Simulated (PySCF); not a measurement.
Gas-phase reaction: 3 (CH₃)₂Si + C₃H₆ (cyclic) → 3 CH₃SiH₃ + C₆H₆

Computed with PySCF and rigid-rotor harmonic-oscillator thermochemistry at 1 bar. † marks an energy on the PBE0/def2-TZVP geometry and frequencies; other levels use their own. MP2 freezes the core. 6-31G* has spherical d functions here. All species are closed-shell singlets. B3LYP is the form with VWN-RPA correlation. (CH₃)₂Si: computed as isolated molecules; such fragments, hydroxides, amides, oligomers or adducts are transient or little studied in the gas. MP2 isn't extrapolated to the basis-set limit.

BLYP/def2-TZVP† gives ΔH°(298 K) = -497 kJ.

Problem. What do ωB97M-V/def2-TZVP†, MP2/def2-TZVPP†, B3LYP/6-31G* give?

Solution. ωB97M-V/def2-TZVP†: -470 kJ; MP2/def2-TZVPP†: -531 kJ; B3LYP/6-31G*: -498 kJ. For scale, ΔH°(298 K) is -497 kJ at this level, -470 kJ at ωB97M-V/def2-TZVP†, and runs from -597 to -452 kJ over the 18 levels computed.
